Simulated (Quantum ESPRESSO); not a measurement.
```
CELL_PARAMETERS angstrom
      4.47241     0.00000     0.00000
      0.00000     5.49389     0.00000
      0.00000     0.00000     4.47241
ATOMIC_POSITIONS crystal
  K  0.50000 0.50000 0.50000
  Ca 0.00000 0.00000 0.00000
  Cl 0.00000 0.50000 0.00000
  F  0.50000 0.00000 0.00000
  F  0.00000 0.00000 0.50000
```
The cell was made here from a computed Materials Project entry: one of 3 F replaced by Cl, cell and atoms relaxed (PBE without dispersion, pw.x of a modified build of Quantum ESPRESSO, symmetry kept). The parent is KCaF3 in Pm-3m; whether this form has been observed was not checked. The swapped cell is a model, not a known phase. Stability against distortions was not tested.

A lattice sum over point charges, one formal value an element (K +1, Ca +2, F -1, Cl -1), with no Sternheimer factor, costs far less than a self-consistent run. Taken along the main axis of each site's self-consistent tensor, it gives:

```json
[
 {"site": "K (atom 1)", "V along that axis, point charges (a.u.)": "0.003"},
 {"site": "Ca (atom 2)", "V along that axis, point charges (a.u.)": "0.025"},
 {"site": "Cl (atom 3)", "V along that axis, point charges (a.u.)": "0.023"},
 {"site": "F (atoms 4, 5)", "V along that axis, point charges (a.u.)": "-0.046"}
]
```

### Question
How do the values of a PBE PAW density (pw.x of Quantum ESPRESSO, JTH datasets) with the all-electron reconstruction of Petrilli and co-workers compare?

### Answer
| site | Vzz, PAW (a.u.) | PAW over point charges |
|---|---|---|
| K | 0.135 | – |
| Ca | 0.522 | 21 |
| Cl | 0.174 | 7.7 |
| F | -0.171 | 3.7 |
  Cores are frozen. Against all-electron runs on small test molecules, this scheme's |Vzz| missed by +10 % on K, −3 to −9 % on Cl, −6 to +4 % (−29 % in KF) on F. Ca had no test against all-electron runs.
